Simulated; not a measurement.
Input for the program: R-BHLYP/def2-TZVPPD on CH5N (SMILES CN) with ghost functions. Files ending in .json are basis or fitting sets from the Basis Set Exchange.

Input for the program:
```yaml
crystal:
  periodic: [false, false, false]
  atoms:
    - {symbol: C, position_ang: [0.44585495, 0.58025707, 4.22474497]}
    - {symbol: N, position_ang: [-0.10332574, -0.64328993, 3.64235895]}
    - {symbol: H, position_ang: [-0.03095953, 1.44250193, 3.75636521]}
    - {symbol: H, position_ang: [1.51153981, 0.63751583, 3.99815420]}
    - {symbol: H, position_ang: [0.32394613, 0.67072400, 5.31170532]}
    - {symbol: H, position_ang: [-1.09714215, -0.71636601, 3.82226298]}
    - {symbol: H, position_ang: [0.33521270, -1.46530506, 4.03918514]}
basis:
  gaussian:
    orbitals: def2-TZVPPD.json
    ghost_atoms:
      - {symbol: As, position_ang: [0.01311490, 0.12164208, 0.57415642]}
      - {symbol: H, position_ang: [0.47272292, 0.21813923, -0.88781186]}
      - {symbol: H, position_ang: [-0.02627303, -1.39833154, 0.52016324]}
      - {symbol: H, position_ang: [1.44703083, 0.14164981, 1.08331088]}
hamiltonian:
  xc: {name: BHLYP}
scf: {lower_state_search: off}
```

The head of its log:

```
Functional definition: BHLYP
[...]
these checks for a lower state are left out or cut short: stability, starts, cluster_reference, orbital_swaps, neighbouring_geometries, increment
integrals: 0.18 GiB planned
1272 factors; their error is unknown
mean field: 1.53 GiB planned
mean field evaluation 1: about -2603.3565 eV, gradient 4.7e1 eV
mean field evaluation 2: about -2603.0887 eV, gradient 4.8e1 eV
```

**Question.** Predict the final total energy.

**Answer.** -95.8369 hartree.
